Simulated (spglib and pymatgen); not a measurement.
```yaml
crystal:
  lattice:
    - [0.00000, 5.71980, 5.71980]
    - [5.71980, 0.00000, 5.71980]
    - [5.71980, 5.71980, 0.00000]
  atoms:
    - { symbol: Cs, position: [0.75000, 0.75000, 0.75000] }
    - { symbol: Cs, position: [0.25000, 0.25000, 0.25000] }
    - { symbol: In, position: [0.00000, 0.00000, 0.00000] }
    - { symbol: Hg, position: [0.50000, 0.50000, 0.50000] }
    - { symbol: Br, position: [0.75828, 0.24172, 0.24172] }
    - { symbol: Br, position: [0.24172, 0.75828, 0.75828] }
    - { symbol: Br, position: [0.24172, 0.75828, 0.24172] }
    - { symbol: Br, position: [0.75828, 0.24172, 0.75828] }
    - { symbol: Br, position: [0.24172, 0.24172, 0.75828] }
    - { symbol: Br, position: [0.75828, 0.75828, 0.24172] }
```

Give the reciprocal lattice vectors (with 2π) and the volume of the Brillouin zone.

rows in 1/Å:
```
-0.5492   0.5492   0.5492
 0.5492  -0.5492   0.5492
 0.5492   0.5492  -0.5492
```

Zone volume 0.6628 Å⁻³.

How many irreducible k-points remain of a Γ-centred 8×8×8 mesh, with time reversal?

29 of 512.

Structure: Materials Project mp-1113300, relaxed with DFT. (spglib and pymatgen; tolerance 0.01 Å.)
